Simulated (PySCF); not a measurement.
H$_{4}$O$_{4}$Zr, singlet, at a GFN2-xTB geometry (such geometries of metal compounds can be far from the true shape) (core potentials on Zr). Base run: DF-HF/def2-SVP in PySCF.

PySCF was given this input:
```python
from pyscf import gto, scf

mol = gto.Mole()
mol.atom = '''
    Zr   -0.000000   -0.000000    0.000000
    O     1.497815   -0.632841   -0.965485
    H     2.391839   -0.491399   -0.624992
    O     0.634016    0.493746    1.711823
    H     0.343261    1.321480    2.118689
    O    -0.849443    1.528650   -0.719566
    H    -1.701134    1.445697   -1.170080
    O    -1.282388   -1.389555   -0.026771
    H    -1.033967   -2.275778   -0.323617
'''
mol.basis = 'def2-svp'
mol.ecp = {'Zr': 'def2-svp'}
mol.charge = 0
mol.spin = 0
mol.verbose = 4
mol.build()

mf = scf.RHF(mol)
mf = mf.density_fit(auxbasis='def2-universal-jkfit')
mf.kernel()
```

Each row names what was changed in the base input (with any setting that the change needs).

```csv
change,basis functions,E (Eh),HOMO (eV),HOMO-LUMO gap (eV)
base,107,-348.29750,-13.15,14.88
basis = x2c-SVPall; relativity = spin-free X2C; nucleus = Gaussian (with mol.nucmod = 'G'; without mol.ecp = {'Zr': 'def2-svp'}; without mf = mf.density_fit(auxbasis='def2-universal-jkfit')),129,-3897.93636,-13.19,14.55
basis = x2c-SVPall; relativity = none (without mol.ecp = {'Zr': 'def2-svp'}; without mf = mf.density_fit(auxbasis='def2-universal-jkfit')),129,-3806.41557,-13.17,14.54
basis = jorge-DZP-DKH; relativity = spin-free X2C (without mol.ecp = {'Zr': 'def2-svp'}; without mf = mf.density_fit(auxbasis='def2-universal-jkfit')),128,-3898.33576,-13.14,15.51
basis = jorge-DZP-DKH; relativity = none (without mol.ecp = {'Zr': 'def2-svp'}; without mf = mf.density_fit(auxbasis='def2-universal-jkfit')),128,-3823.02536,-13.13,15.52
basis = ANO-RCC-VDZP; relativity = spin-free X2C (without mol.ecp = {'Zr': 'def2-svp'}; without mf = mf.density_fit(auxbasis='def2-universal-jkfit')),119,-3898.55870,-13.49,15.23
basis = ANO-RCC-VDZP; relativity = none (without mol.ecp = {'Zr': 'def2-svp'}; without mf = mf.density_fit(auxbasis='def2-universal-jkfit')),119,-3794.41447,-13.49,15.24
basis = x2c-SVPall; relativity = spin-free X2C (without mol.ecp = {'Zr': 'def2-svp'}; without mf = mf.density_fit(auxbasis='def2-universal-jkfit')),129,-3897.97066,-13.19,14.55
basis = ANO-RCC-VDZP; relativity = spin-free X2C; nucleus = Gaussian (with mol.nucmod = 'G'; without mol.ecp = {'Zr': 'def2-svp'}; without mf = mf.density_fit(auxbasis='def2-universal-jkfit')),119,-3898.51432,-13.49,15.23
basis = jorge-DZP-DKH; relativity = spin-free X2C; nucleus = Gaussian (with mol.nucmod = 'G'; without mol.ecp = {'Zr': 'def2-svp'}; without mf = mf.density_fit(auxbasis='def2-universal-jkfit')),128,-3898.29653,-13.14,15.51
```

Totals shift with the method and basis; they matter in differences.

Basis sets contracted for a relativistic Hamiltonian are a mismatch without it, so the rows without relativity aren't non-relativistic limits. No row has spin-orbit coupling; sets with core potentials leave out the core electrons.
